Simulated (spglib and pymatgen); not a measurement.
# Cu3Pd2: one structure

```cif
data_Cu6Pd4
_chemical_formula_sum 'Cu6 Pd4'
_space_group_name_H-M_alt 'P4/mmm'
_space_group_IT_number 123
_space_group_name_Hall '-P 4 2'
_cell_length_a 2.97258
_cell_length_b 2.97258
_cell_length_c 14.59612
_cell_angle_alpha 90.000
_cell_angle_beta 90.000
_cell_angle_gamma 90.000
loop_
_atom_site_label
_atom_site_type_symbol
_atom_site_symmetry_multiplicity
_atom_site_Wyckoff_symbol
_atom_site_fract_x
_atom_site_fract_y
_atom_site_fract_z
_atom_site_occupancy
Cu1 Cu 2 h 0.50000 0.50000 0.08895 1
Cu2 Cu 2 h 0.50000 0.50000 0.29537 1
Cu3 Cu 1 d 0.50000 0.50000 0.50000 1
Cu4 Cu 1 a 0.00000 0.00000 0.00000 1
Pd1 Pd 2 g 0.00000 0.00000 0.19125 1
Pd2 Pd 2 g 0.00000 0.00000 0.39725 1
```

Task: Which lines does a powder of this crystal give with neutron radiation (λ = 1.5401 Å)?

Result: Simulated powder pattern, neutron, λ = 1.5401 Å (kinematic, ideal powder, no thermal factors, coherent scattering alone; the 30 strongest lines at most, above 1 %, up to 2θ = 90°):

```json
[
 {"2θ (°)": "6.05", "d (Å)": "14.596", "I/Imax (%)": "3.1", "hkl": "(001)"},
 {"2θ (°)": "30.03", "d (Å)": "2.973", "I/Imax (%)": "1.1", "hkl": "(100)"},
 {"2θ (°)": "42.98", "d (Å)": "2.102", "I/Imax (%)": "53", "hkl": "(110)"},
 {"2θ (°)": "43.40", "d (Å)": "2.083", "I/Imax (%)": "100", "hkl": "(105)"},
 {"2θ (°)": "48.29", "d (Å)": "1.883", "I/Imax (%)": "2.3", "hkl": "(106)"},
 {"2θ (°)": "53.63", "d (Å)": "1.707", "I/Imax (%)": "1.1", "hkl": "(107)"},
 {"2θ (°)": "62.41", "d (Å)": "1.486", "I/Imax (%)": "29", "hkl": "(200)"},
 {"2θ (°)": "63.68", "d (Å)": "1.460", "I/Imax (%)": "12", "hkl": "(0 0 10)"},
 {"2θ (°)": "73.70", "d (Å)": "1.284", "I/Imax (%)": "2.5", "hkl": "(119)"},
 {"2θ (°)": "79.06", "d (Å)": "1.210", "I/Imax (%)": "81", "hkl": "(215)"},
 {"2θ (°)": "79.93", "d (Å)": "1.199", "I/Imax (%)": "35", "hkl": "(1 1 10)"},
 {"2θ (°)": "82.62", "d (Å)": "1.167", "I/Imax (%)": "2.1", "hkl": "(216)"},
 {"2θ (°)": "86.67", "d (Å)": "1.122", "I/Imax (%)": "2.2", "hkl": "(1 1 11)"},
 {"2θ (°)": "86.78", "d (Å)": "1.121", "I/Imax (%)": "1.1", "hkl": "(217)"},
 {"2θ (°)": "89.30", "d (Å)": "1.096", "I/Imax (%)": "2.0", "hkl": "(209)"}
]
```

Structure: Materials Project mp-1225751, relaxed with DFT. By spglib and pymatgen, symprec 0.01 Å.
